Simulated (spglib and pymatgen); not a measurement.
```cif
data_Cs8F24Pd4Rb4
_chemical_formula_sum 'Cs8 Rb4 Pd4 F24'
_space_group_name_H-M_alt 'Fm-3m'
_space_group_IT_number 225
_space_group_name_Hall '-F 4 2 3'
_cell_length_a 9.48874
_cell_length_b 9.48874
_cell_length_c 9.48874
_cell_angle_alpha 90.000
_cell_angle_beta 90.000
_cell_angle_gamma 90.000
loop_
_atom_site_label
_atom_site_type_symbol
_atom_site_symmetry_multiplicity
_atom_site_Wyckoff_symbol
_atom_site_fract_x
_atom_site_fract_y
_atom_site_fract_z
_atom_site_occupancy
Cs1 Cs 8 c 0.25000 0.25000 0.25000 1
Rb1 Rb 4 b 0.50000 0.50000 0.50000 1
Pd1 Pd 4 a 0.00000 0.00000 0.00000 1
F1 F 24 e 0.00000 0.00000 0.21803 1
```

Question: Decompose the zone-centre vibrations into irreducible representations and say which are IR or Raman active.

Answer: Point group m-3m, 10 atoms in the primitive cell, 30 modes. Γ = A1g + Eg + T1g + 2T2g + 5T1u + T2u. Acoustic: T1u. IR active: 4T1u. Raman active: A1g + Eg + 2T2g. Silent: T1g + T2u. (Labels as in phonopy's character tables, standard setting.)

Question: Can this crystal be polar, piezoelectric or chiral, and how many independent tensor components has it?

Answer: Point group: m-3m
Centre of inversion: yes
Chiral (Sohncke) group: no
Spontaneous polarisation: forbidden
Dielectric tensor: 1 independent; non-zero ε11, ε22, ε33
Piezoelectric tensor: all zero
Elastic tensor: 3 independent; non-zero C11, C12, C13, C22, C23, C33, C44, C55, C66

(Cartesian frame: a along x, b in the xy plane; Voigt indices.)

Structure: Materials Project mp-1205550, relaxed with DFT. By spglib and pymatgen, symprec 0.01 Å.
